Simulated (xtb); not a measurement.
xtb input (GFN1-xTB):

```bash
xtb mol.xyz --gfn 1 --sp --chrg 1 --uhf 0
```
mol.xyz:
```
3

Al     0.00000000     0.00000000     0.00000000
Cl    -0.00000000    -0.00000000    -2.00327058
Cl     0.00000000     0.00000000     2.00327058
```

Output:

```
           -------------------------------------------------
          |                Calculation Setup                |
           -------------------------------------------------

           -------------------------------------------------
          |                 G F N 1 - x T B                 |
           -------------------------------------------------

        Reference                      10.1021/acs.jctc.7b00118
      * Hamiltonian:
        H0-scaling (s, p, d)           1.850000    2.250000    2.000000
        zeta-weighting                 0.000000
      * Dispersion:
        s8                             2.400000
        a1                             0.630000
        a2                             5.000000
        s9                             0.000000
      * Repulsion:
        kExp                           1.500000
        rExp                           1.000000
      * Coulomb:
        alpha                          2.000000
        third order                    atomic
        anisotropic                    false
      * Halogen bond correction:
        rad-scale                      1.300000
        damping                        0.440000

          ...................................................
          :                      SETUP                      :
          :.................................................:
          :  # basis functions                  30          :
          :  # atomic orbitals                  27          :
          :  # shells                            9          :
          :  # electrons                        16          :
          :  # halogen bonds                     0          :
          :  max. iterations                   250          :
          :  Hamiltonian                  GFN1-xTB          :
          :  restarted?                      false          :
          :  GBSA solvation                  false          :
          :  PC potential                    false          :
          :  electronic temp.          300.0000000     K    :
          :  accuracy                    1.0000000          :
          :  -> integral cutoff          0.2500000E+02      :
          :  -> integral neglect         0.1000000E-07      :
          :  -> SCF convergence          0.1000000E-05 Eh   :
          :  -> wf. convergence          0.2000000E-04 e    :
          :  Broyden damping             0.4000000          :
          :  net charge                          1          :
          :  unpaired electrons                  0          :
          ...................................................

 iter      E             dE          RMSdq      gap      omega  full diag
   1     -9.4390313 -0.943903E+01  0.447E+00    4.14       0.0  T
   2     -9.4623691 -0.233377E-01  0.319E+00    4.58       1.0  T
   3     -9.4681727 -0.580366E-02  0.171E+00    4.41       1.0  T
   4     -9.4681369  0.358099E-04  0.120E-01    4.40       1.0  T
   5     -9.4681834 -0.464809E-04  0.623E-03    4.41       9.3  T
   6     -9.4681834  0.641971E-08  0.218E-03    4.41      26.5  T
   7     -9.4681834 -0.102308E-07  0.487E-05    4.41    1185.5  T
   8     -9.4681834 -0.602718E-11  0.181E-05    4.41    3196.2  T

   *** convergence criteria satisfied after 8 iterations ***

         #    Occupation            Energy/Eh            Energy/eV
      -------------------------------------------------------------
         1        2.0000           -1.1746218             -31.9631
         2        2.0000           -1.1561789             -31.4612
         3        2.0000           -0.7643637             -20.7994
         4        2.0000           -0.7009551             -19.0740
         5        2.0000           -0.6988254             -19.0160
         6        2.0000           -0.6988254             -19.0160
         7        2.0000           -0.6949306             -18.9100
         8        2.0000           -0.6949306             -18.9100 (HOMO)
         9                         -0.5326880             -14.4952 (LUMO)
        10                         -0.3390173              -9.2251
        11                         -0.3390173              -9.2251
        12                         -0.3227590              -8.7827
        13                         -0.3227590              -8.7827
       ...                                ...                  ...
        27                          0.6679317              18.1753
      -------------------------------------------------------------
                  HL-Gap            0.1622427 Eh            4.4148 eV
             Fermi-level           -0.6138093 Eh          -16.7026 eV

 SCC (total)                   0 d,  0 h,  0 min,  0.005 sec
 SCC setup                      ...        0 min,  0.000 sec (  1.405%)
 Dispersion                     ...        0 min,  0.000 sec (  0.360%)
 classical contributions        ...        0 min,  0.000 sec (  0.269%)
 integral evaluation            ...        0 min,  0.001 sec ( 27.335%)
 iterations                     ...        0 min,  0.002 sec ( 32.007%)
 molecular gradient             ...        0 min,  0.002 sec ( 35.678%)
 printout                       ...        0 min,  0.000 sec (  2.660%)

         :::::::::::::::::::::::::::::::::::::::::::::::::::::
         ::                     SUMMARY                     ::
         :::::::::::::::::::::::::::::::::::::::::::::::::::::
         :: total energy              -9.436727606494 Eh    ::
         :: gradient norm              0.002756474700 Eh/a0 ::
         :: HOMO-LUMO gap              4.414847472320 eV    ::
         ::.................................................::
         :: SCC energy                -9.468183399460 Eh    ::
         :: -> electrostatic           0.118666533774 Eh    ::
         :: repulsion energy           0.032446989383 Eh    ::
         :: dispersion energy         -0.000991196417 Eh    ::
         :: halogen bond corr.         0.000000000000 Eh    ::
         :: add. restraining           0.000000000000 Eh    ::
         :: total charge               1.000000000000 e     ::
         :::::::::::::::::::::::::::::::::::::::::::::::::::::

           -------------------------------------------------
          |                Property Printout                |
           -------------------------------------------------

    * Orbital Energies and Occupations

         #    Occupation            Energy/Eh            Energy/eV
      -------------------------------------------------------------
         1        2.0000           -1.1746218             -31.9631
         2        2.0000           -1.1561789             -31.4612
         3        2.0000           -0.7643637             -20.7994
         4        2.0000           -0.7009551             -19.0740
         5        2.0000           -0.6988254             -19.0160
         6        2.0000           -0.6988254             -19.0160
         7        2.0000           -0.6949306             -18.9100
         8        2.0000           -0.6949306             -18.9100 (HOMO)
         9                         -0.5326880             -14.4952 (LUMO)
        10                         -0.3390173              -9.2251
        11                         -0.3390173              -9.2251
        12                         -0.3227590              -8.7827
        13                         -0.3227590              -8.7827
        14                         -0.2914755              -7.9315
        15                         -0.2910395              -7.9196
        16                         -0.2910395              -7.9196
        17                         -0.2901452              -7.8953
        18                         -0.2901452              -7.8953
        19                         -0.2784607              -7.5773
Note: The following floating-point exceptions are signalling: IEEE_DENORMAL
normal termination of xtb
       ...                                ...                  ...
        27                          0.6679317              18.1753
      -------------------------------------------------------------
                  HL-Gap            0.1622427 Eh            4.4148 eV
             Fermi-level           -0.6138093 Eh          -16.7026 eV

  Mulliken/CM5 charges         n(s)   n(p)   n(d)
     1Al    0.58543  0.48413   1.088  0.790  0.536
     2Cl    0.20728  0.25794   1.866  4.933 -0.006
     3Cl    0.20728  0.25794   1.866  4.933 -0.006

Wiberg/Mayer (AO) data.
largest (>0.10) Wiberg bond orders for each atom

 ---------------------------------------------------------------------------
     #   Z sym  total        # sym  WBO       # sym  WBO       # sym  WBO
 ---------------------------------------------------------------------------
     1  13 Al   3.268 --     3 Cl   1.634     2 Cl   1.634
     2  17 Cl   1.846 --     1 Al   1.634     3 Cl   0.212
     3  17 Cl   1.846 --     1 Al   1.634     2 Cl   0.212
 ---------------------------------------------------------------------------

Topologies differ in total number of bonds
Writing topology from bond orders to xtbtopo.mol

 dipole moment from electron density (au)
     X       Y       Z
   0.0000   0.0000   0.0000  total (Debye):    0.000

           -------------------------------------------------
          | TOTAL ENERGY               -9.436727606494 Eh   |
          | GRADIENT NORM               0.002756474700 Eh/α |
          | HOMO-LUMO GAP               4.414847472320 eV   |
           -------------------------------------------------

------------------------------------------------------------------------
------------------------------------------------------------------------
 total:
 SCF:
```
